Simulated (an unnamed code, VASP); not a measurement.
# NaCaOF in two plane-wave programs, part 2 of 2

Aim: how closely do two programs agree when they are given the same cell, functional and k mesh? The cell is taken from a series of runs on this material, whose earlier steps may have relaxed, scaled, displaced or heated it; both programs get it as it stands.

VASP 6.6.1 and the unnamed code.

So far. Step 2 (VASP: single point, PBEsol): The run ends at a pressure of 0.20 GPa, with forces up to 0.025 eV/Å.

## (3) the unnamed code: single point, PBEsol

Level of this step: the unnamed code beside VASP: Kohn-Sham DFT, plane waves, PBEsol (unnamed code).

The unnamed code runs on its default PAW (the set named soft_2) files.

The same cell, functional, mesh and smearing now go to the unnamed code, which takes its cutoff from its data sets.

input.yaml reads:

```yaml
crystal:
  lattice:
    - [6.6842804026, 0.0, 0.0]
    - [0.0, 6.6842804026, 0.0]
    - [0.0, 0.0, 18.8054801486]
  atoms:
    - { symbol: Ca, position: [0.0, 0.0, 0.0046369529] }
    - { symbol: Ca, position: [0.0, 0.5, 0.0046369529] }
    - { symbol: Ca, position: [0.5, 0.0, 0.0046369529] }
    - { symbol: Ca, position: [0.5, 0.5, 0.0046369529] }
    - { symbol: O, position: [0.25, 0.25, 0.0050765679] }
    - { symbol: O, position: [0.25, 0.75, 0.0050765679] }
    - { symbol: O, position: [0.75, 0.25, 0.0050765679] }
    - { symbol: O, position: [0.75, 0.75, 0.0050765679] }
    - { symbol: Ca_h, position: [0.25, 0.25, 0.1310467528] }
    - { symbol: Ca, position: [0.25, 0.75, 0.1310467528] }
    - { symbol: Ca, position: [0.75, 0.25, 0.1310467528] }
    - { symbol: Ca, position: [0.75, 0.75, 0.1310467528] }
    - { symbol: O_h, position: [0.0, 0.0, 0.1307488682] }
    - { symbol: O, position: [0.0, 0.5, 0.1307488682] }
    - { symbol: O, position: [0.5, 0.0, 0.1307488682] }
    - { symbol: O, position: [0.5, 0.5, 0.1307488682] }
    - { symbol: Ca, position: [0.0, 0.0, 0.2584517044] }
    - { symbol: Ca, position: [0.0, 0.5, 0.2584517044] }
    - { symbol: Ca, position: [0.5, 0.0, 0.2584517044] }
    - { symbol: Ca, position: [0.5, 0.5, 0.2584517044] }
    - { symbol: O, position: [0.25, 0.25, 0.2587492665] }
    - { symbol: O, position: [0.25, 0.75, 0.2587492665] }
    - { symbol: O, position: [0.75, 0.25, 0.2587492665] }
    - { symbol: O, position: [0.75, 0.75, 0.2587492665] }
    - { symbol: Ca, position: [0.25, 0.25, 0.3849152168] }
    - { symbol: Ca, position: [0.25, 0.75, 0.3849152168] }
    - { symbol: Ca, position: [0.75, 0.25, 0.3849152168] }
    - { symbol: Ca, position: [0.75, 0.75, 0.3849152168] }
    - { symbol: O, position: [0.0, 0.0, 0.384472409] }
    - { symbol: O, position: [0.0, 0.5, 0.384472409] }
    - { symbol: O, position: [0.5, 0.0, 0.384472409] }
    - { symbol: O, position: [0.5, 0.5, 0.384472409] }
    - { symbol: Na, position: [0.0, 0.0, 0.5110390552] }
    - { symbol: Na, position: [0.0, 0.5, 0.5110390552] }
    - { symbol: Na, position: [0.5, 0.0, 0.5110390552] }
    - { symbol: Na, position: [0.5, 0.5, 0.5110390552] }
    - { symbol: F, position: [0.25, 0.25, 0.5120026871] }
    - { symbol: F, position: [0.25, 0.75, 0.5120026871] }
    - { symbol: F, position: [0.75, 0.25, 0.5120026871] }
    - { symbol: F, position: [0.75, 0.75, 0.5120026871] }
    - { symbol: Na_h, position: [0.25, 0.25, 0.6340173458] }
    - { symbol: Na, position: [0.25, 0.75, 0.6340173458] }
    - { symbol: Na, position: [0.75, 0.25, 0.6340173458] }
    - { symbol: Na, position: [0.75, 0.75, 0.6340173458] }
    - { symbol: F_h, position: [0.0, 0.0, 0.6337815988] }
    - { symbol: F, position: [0.0, 0.5, 0.6337815988] }
    - { symbol: F, position: [0.5, 0.0, 0.6337815988] }
    - { symbol: F, position: [0.5, 0.5, 0.6337815988] }
    - { symbol: Na, position: [0.0, 0.0, 0.7557576466] }
    - { symbol: Na, position: [0.0, 0.5, 0.7557576466] }
    - { symbol: Na, position: [0.5, 0.0, 0.7557576466] }
    - { symbol: Na, position: [0.5, 0.5, 0.7557576466] }
    - { symbol: F, position: [0.25, 0.25, 0.756011886] }
    - { symbol: F, position: [0.25, 0.75, 0.756011886] }
    - { symbol: F, position: [0.75, 0.25, 0.756011886] }
    - { symbol: F, position: [0.75, 0.75, 0.756011886] }
    - { symbol: Na, position: [0.25, 0.25, 0.8786992505] }
    - { symbol: Na, position: [0.25, 0.75, 0.8786992505] }
    - { symbol: Na, position: [0.75, 0.25, 0.8786992505] }
    - { symbol: Na, position: [0.75, 0.75, 0.8786992505] }
    - { symbol: F, position: [0.0, 0.0, 0.8777196299] }
    - { symbol: F, position: [0.0, 0.5, 0.8777196299] }
    - { symbol: F, position: [0.5, 0.0, 0.8777196299] }
    - { symbol: F, position: [0.5, 0.5, 0.8777196299] }
kpoints:
  mp_grid: { grid: [4, 4, 2] }
scf:
  occupations: { method: fermi_dirac, width: 0.02 }
  n_extra_bands: 16
hamiltonian:
  xc: pbesol
  pseudopotentials: { kind: paw }
output:
  forces: true
  core_levels:
    shells: { Ca_h: "2p", O_h: "1s", F_h: "1s", Na_h: "1s" }
    counted_from: conduction_bottom
    add_spin: false
```

Run with:

```sh
> dft run input.yaml --threads 4 --pin off --max-ram 12288MiB --backend cpu --events-out ev --progress --plain --runs-dir out
```

Numbers of over 12 decimals in the logs are rounded to 6 here.

Output:

```text
scf.n_extra_bands = 16 over 256 filled bands (N_el = 512.0): the run solves 272 bands
Engine: dft, aarch64-unknown-linux-gnu
Pseudopotentials: kind: paw
Pseudopotential: Ca, paw, valence charge 10, recommended cutoff 420 eV (normal), Ca.paw
Pseudopotential: O, paw, valence charge 6, recommended cutoff 420 eV (normal), O.paw
Pseudopotential: Na, paw, valence charge 9, recommended cutoff 420 eV (normal), Na.paw
Pseudopotential: F, paw, valence charge 7, recommended cutoff 420 eV (normal), F.paw
Functional definition: PBEsol
  exchange = pbesol_x
  correlation = pbesol_c
Crystal: 64 atoms, lattice volume = 840.221 Å³
Basis set: ecut = 420 eV, 16319 PW (Γ), exchange–correlation on 90×90×256 points (8 copies of the dense FFT grid, shifted against one another)
Bands: 272, of which v1, the nominal top of the filled ones, is band 256 counted from 1 (255 counted from 0)
Symmetry: 2 space group operations
Space group: Cm (ITA 8), of the structure as read, at distance tolerance 9.4e-5 Å
k-points: 14 of 32 (time reversal used)
Non-local potential: Ca, projectors of the file, l = 0: 3, l = 1: 2, l = 2: 2
Non-local potential: O, projectors of the file, l = 0: 2, l = 1: 2, l = 2: 1
Non-local potential: Na, projectors of the file, l = 0: 3, l = 1: 2, l = 2: 1
Non-local potential: F, projectors of the file, l = 0: 2, l = 1: 2, l = 2: 1
PAW form: soft (Blöchl's): semilocal exchange-correlation on the pseudo side does not see the compensation charge
PAW frozen core: Ca, regenerated for the run's functional, and the local potential with it (the file was generated under x = pbe(κ = 0.804, μ = 0.219515), c = pbe(β = 0.066725))
PAW frozen core: O, regenerated for the run's functional, and the local potential with it (the file was generated under x = pbe(κ = 0.804, μ = 0.219515), c = pbe(β = 0.066725))
PAW frozen core: Na, regenerated for the run's functional, and the local potential with it (the file was generated under x = pbe(κ = 0.804, μ = 0.219515), c = pbe(β = 0.066725))
PAW frozen core: F, regenerated for the run's functional, and the local potential with it (the file was generated under x = pbe(κ = 0.804, μ = 0.219515), c = pbe(β = 0.066725))
PAW one-centre angular grid: Ca, 110 points (default); XC on 64 Gauss nodes
PAW one-centre angular grid: O, 110 points (default); XC on 64 Gauss nodes
PAW one-centre angular grid: Na, 110 points (default); XC on 64 Gauss nodes
PAW one-centre angular grid: F, 110 points (default); XC on 64 Gauss nodes
Initial density: superposition of atomic densities (neutral atoms: chi_scale 0, normalization atom), corrected by the library's trained network
Initial wavefunctions: pseudopotential atomic-orbital guess
Functional: x = pbesol(κ = 0.804, μ = 0.123457), c = pbesol(β = 0.046)
SCF iter   1: F=—  HF=-74191.921487 eV  |F-HF|=—  |Δ(HF+E_count)|=         —  Δρ=1.36e-2  dr2=1.30e0  ethr=1.77e-3  ⟨swp⟩=7.7  Hψ=19070  notcnv=0  defer=5
preconditioner: auto → Resta (q_TF=auto, 2.512 Å⁻¹)  ε∞=3.4  [insulator: Δε(μ)=3.476 eV  Ē_g=17.503 eV  σ=0.020 eV  W_gap=1.00  n_scr=226 (ndim 8)  ℏωp=27.1 eV  f_vac=0.051  D(μ)=0.00/eV (n_scr^D=0)  ε∞_Penn≈3.4]
SCF iter   2: F=—  HF=-74191.589303 eV  |F-HF|=—  |Δ(HF+E_count)|=   3.32e-1  Δρ=3.85e-3  dr2=1.18e-1  ethr=2.54e-4  ⟨swp⟩=2.0  Hψ=6424  notcnv=0  defer=141
SCF iter   3: F=—  HF=-74191.563371 eV  |F-HF|=—  |Δ(HF+E_count)|=   2.59e-2  Δρ=1.22e-3  dr2=3.44e-2  ethr=2.30e-5  ⟨swp⟩=2.0  Hψ=5312  notcnv=0  defer=144
SCF iter   4: F=—  HF=-74191.553880 eV  |F-HF|=—  |Δ(HF+E_count)|=   9.49e-3  Δρ=9.42e-4  dr2=9.30e-3  ethr=6.72e-6  ⟨swp⟩=2.0  Hψ=5088  notcnv=0  defer=144
SCF iter   5: F=—  HF=-74191.551053 eV  |F-HF|=—  |Δ(HF+E_count)|=   2.83e-3  Δρ=2.34e-4  dr2=7.95e-4  ethr=1.82e-6  ⟨swp⟩=2.1  Hψ=6144  notcnv=0  defer=136
SCF iter   6: F=—  HF=-74191.550867 eV  |F-HF|=—  |Δ(HF+E_count)|=   1.85e-4  Δρ=8.00e-5  dr2=6.86e-5  ethr=1.55e-7  ⟨swp⟩=2.0  Hψ=6292  notcnv=0  defer=136
SCF iter   7: F=—  HF=-74191.552179 eV  |F-HF|=—  |Δ(HF+E_count)|=   1.31e-3  Δρ=5.79e-5  dr2=2.33e-5  ethr=1.34e-8  ⟨swp⟩=2.0  Hψ=7252  notcnv=0  defer=136
SCF iter   8: F=—  HF=-74191.552177 eV  |F-HF|=—  |Δ(HF+E_count)|=   1.87e-6  Δρ=1.97e-5  dr2=2.71e-6  ethr=4.55e-9  ⟨swp⟩=2.0  Hψ=5236  notcnv=0  defer=136
SCF iter   9: F=—  HF=-74191.552177 eV  |F-HF|=—  |Δ(HF+E_count)|=   6.13e-7  Δρ=3.87e-6  dr2=1.63e-7  ethr=5.30e-10  ⟨swp⟩=2.0  Hψ=5236  notcnv=0  defer=136
SCF iter  10: F=-74191.552177 eV  HF=-74191.552177 eV  |F-HF|=7.28e-11  |Δ(HF+E_count)|=   6.15e-8  Δρ=1.32e-6  dr2=1.73e-8  ethr=1.95e-11  ⟨swp⟩=10.3  Hψ=18826  notcnv=0
SCF 1 converged in 10 iterations: F = -74191.552177 eV  dr2 = 1.73e-8
  greatest PAW one-centre occupation: 0.999 electrons in one spin orbital (limit 2), on the Na atom at site 58 (counted from 0), in its partial waves of l = 0
[...]
k-point 2: bands = [... 252 lower, 5.5531, 5.6251, 5.6950, 5.7650, 9.4934, 10.1347, 10.2120, 10.2121, ... 12 higher]
  k-point 13: bands = [... 252 lower, 5.5777, 5.5777, 5.5777, 5.5777, 10.9919, 10.9919, 10.9919, 10.9919, ... 12 higher]
--- Core levels from the conduction bottom, as differences alone (as output.core_levels.counted_from types it; a hole's nearest image at 6.7 Å) ---
  the holes have no spin, as output.core_levels.add_spin types it
  atom         alike  shell      binding/eV   shift/eV difference/eV images/eV   SCF
  Ca_h 8           1     2p               –     +0.000       344.980         –    25
  O_h 12           1     1s               –     +0.000       528.212         –    21
  Na_h 40          1     1s               –     +0.000      1068.366         –    19
  F_h 44           1     1s               –     +0.000       683.018         –    20
  the dataset of Ca_h with a 2p hole: scattering error 0.001 eV (0.002 eV in the local channel); free atom: scalar-relativistic, large and small components
  the two lines of Ca_h's 2p: 2p1/2 +2.382 eV and 2p3/2 -1.191 eV off its levels, 1 : 2 in strength
  the dataset of O_h with a 1s hole: scattering error 0.001 eV (0.001 eV in the local channel); free atom: scalar-relativistic, large and small components
  the dataset of Na_h with a 1s hole: scattering error 0.043 eV (0.000 eV in the local channel); free atom: scalar-relativistic, large and small components
  the dataset of F_h with a 1s hole: scattering error 0.016 eV (0.001 eV in the local channel); free atom: scalar-relativistic, large and small components
```

Run time: 23 min. Hardware: 4 threads of Arm Neoverse V1, shared host; peak memory 5.5 GiB.

## (4) Side by side

Known differences besides the potentials themselves: the data sets hold 512 valence electrons in the unnamed code (on its default PAW (the set named soft_2) files) and 480 in VASP; the cutoff is 420 eV in the unnamed code and 520 eV in VASP (PREC = Accurate, projectors in real space); the unnamed code makes its cores anew for this functional, VASP keeps those of its PBE data sets. Total energies have different zeros and are not compared.

Both answers:

```csv
quantity,unnamed code,VASP,difference
gap on the k mesh (eV),3.199,3.175,+0.023
```

The largest component of a force difference here is 20 meV/Å. A gap on the mesh is an upper bound, since the band edges may lie between its points.

## (5) Results

```
difference in gap on the k mesh (single point, PBEsol) : 0.023 eV
r.m.s. force difference (single point, PBEsol)         : 6.0 meV/Å
```

In words: The r.m.s. force difference is 6.0 meV/Å (single point, PBEsol), within the 12 meV/Å picked in this series as the mark of a large difference. The data sets hold unlike numbers of valence electrons (512 in the unnamed code and 480 in VASP), so part of the differences may come from the potentials. How closely two codes agree says nothing of how well the functional describes the real material.

[Lines on the potential files, build, host, timing and source positions are cut from VASP's logs without a mark.]

[Logs are printed without paths, hosts, clocks, repeated set-up lines and the standing remarks that a program may print on its own settings, such as how far it seeks lower states.]

[Hosts, paths, dates, database ids (printed as entryN), source tags and the programs' standing remarks are cut or masked in the printed files.]

[VASP runs that did not converge can be left out without a line of their own.]
